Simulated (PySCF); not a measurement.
Gas-phase reaction: SnH₂ + SnCl₄ ⇌ 2 SnHCl + 2 Cl

Energies from PySCF (xtb for GFN2), thermal terms from the rigid-rotor harmonic-oscillator model, ideal gas at 1 bar. † marks an energy on the PBE0/def2-TZVP geometry and frequencies; other levels use their own. CCSD(T) freezes the core. Open shells (unrestricted): Cl (multiplicity 2, electronic degeneracy 6); the rest are closed-shell singlets. GFN2 has no spin-polarisation term. Spin-orbit splitting is ignored; it lowers the true energy and changes the entropy of Cl. Sn: scalar-relativistic def2 core potential, no spin-orbit coupling. SnH₂, SnHCl: computed as isolated molecules; such fragments, hydroxides, amides, oligomers or adducts are transient or little studied in the gas. CCSD(T) isn't extrapolated to the basis-set limit; its ΔH°(298 K) is 499.1 kJ in def2-SVP and 526.7 kJ in def2-TZVPP. The harmonic model lacks anharmonicity and excited electronic states, which grow with temperature; levels with a mode under 35 cm⁻¹ are left out. Soft modes under 120 cm⁻¹ make the harmonic entropy rough for SnCl₄.

```csv
level,"ΔE electronic, kJ","ΔH°(298 K), kJ","ΔS°(298 K), J/K","ΔG°(2000 K), kJ"
BLYP/def2-TZVP†,466,462,287,-97
CCSD(T)/def2-SVP†,503,499,287,-60
GFN2-xTB,377,370,275,-169
r2SCAN/def2-TZVP†,552,548,287,-11
LDA/def2-TZVP†,640,636,287,76
ωB97X-V/def2-TZVP†,557,553,287,-7
```
ΔH° is lowest at GFN2-xTB and highest at LDA/def2-TZVP†. No reference value is set beside these.
